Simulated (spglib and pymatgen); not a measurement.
Space group P4/mbm (No. 127); a = 7.765 Å, b = 7.765 Å, c = 3.572 Å, α = 90.00°, β = 90.00°, γ = 90.00°

| atom | site | symmetry | x | y | z |
|---|---|---|---|---|---|
| Tm | 4h | m.2m | 0.1702 | 0.3298 | 0.5000 |
| Pd | 4g | m.2m | 0.3741 | 0.1259 | 0.0000 |
| Pb | 2a | 4/m.. | 0.0000 | 0.0000 | 0.0000 |

### Question
Do the factor-group analysis of the Γ-point phonons.

### Answer
Point group 4/mmm, 10 atoms in the primitive cell, 30 modes. Γ = 2A1g + 2A2g + 2B1g + 2B2g + 2Eg + A1u + 3A2u + 2B1u + 6Eu. Acoustic: A2u + Eu. IR active: 2A2u + 5Eu. Raman active: 2A1g + 2B1g + 2B2g + 2Eg. Silent: 2A2g + A1u + 2B1u. (Labels as in phonopy's character tables, standard setting.)

The structure is the DFT-relaxed one (GGA, GGA+U or r2SCAN) of Materials Project entry mp-581968. Worked out with spglib and pymatgen to 0.01 Å.
